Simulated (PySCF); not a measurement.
SnH₂FCl, SMILES [F][SnH2][Cl].

The structure is a stationary point at r2SCAN-D4/def2-TZVP. The def2 effective core potentials stand for the cores of Sn; spin–orbit coupling is left out.

Calculation: PySCF with TDA-B3LYP/def2-SVPD.

Vertical excitations.  State labels are in the subgroup Cs.

| state | symmetry | energy (eV) | λ (nm) | f | main pairs |
|---|---|---|---|---|---|
| S1 | A" | 6.24 | 199 | 0.034 | HOMO→LUMO 93 % |
| S2 | A' | 6.37 | 195 | 0.016 | HOMO−1→LUMO 98 % |
| S3 | A" | 6.73 | 184 | 0.001 | HOMO→LUMO+1 99 % |
| S4 | A' | 7.10 | 175 | 0.001 | HOMO−1→LUMO+1 85 %, HOMO−3→LUMO 13 % |
| S5 | A" | 7.32 | 169 | 0.001 | HOMO→LUMO+2 69 %, HOMO−2→LUMO 29 % |
| S6 | A" | 7.54 | 164 | 0.039 | HOMO−2→LUMO 43 %, HOMO→LUMO+2 23 %, HOMO−2→LUMO+1 17 % |
| S7 | A' | 7.59 | 163 | 0.029 | HOMO−1→LUMO+2 84 % |
| S8 | A' | 7.67 | 162 | 0.052 | HOMO−3→LUMO+1 43 %, HOMO−3→LUMO 27 %, HOMO−1→LUMO+2 14 %, HOMO−4→LUMO 10 % |
| S9 | A" | 7.78 | 159 | 0.005 | HOMO−2→LUMO+1 80 %, HOMO−2→LUMO 13 % |
| S10 | A' | 8.03 | 154 | 0.137 | HOMO−3→LUMO+1 49 %, HOMO−3→LUMO 30 % |
| T1 | A" | 5.59 | 222 | 0 | HOMO→LUMO 94 % |
| T2 | A' | 5.91 | 210 | 0 | HOMO−1→LUMO 96 % |
| T3 | A" | 6.47 | 192 | 0 | HOMO−2→LUMO 43 %, HOMO→LUMO+1 37 %, HOMO→LUMO+2 11 % |
| T4 | A" | 6.60 | 188 | 0 | HOMO→LUMO+1 57 %, HOMO−2→LUMO 22 %, HOMO→LUMO+2 13 % |
Triplets are in the Tamm–Dancoff approximation.
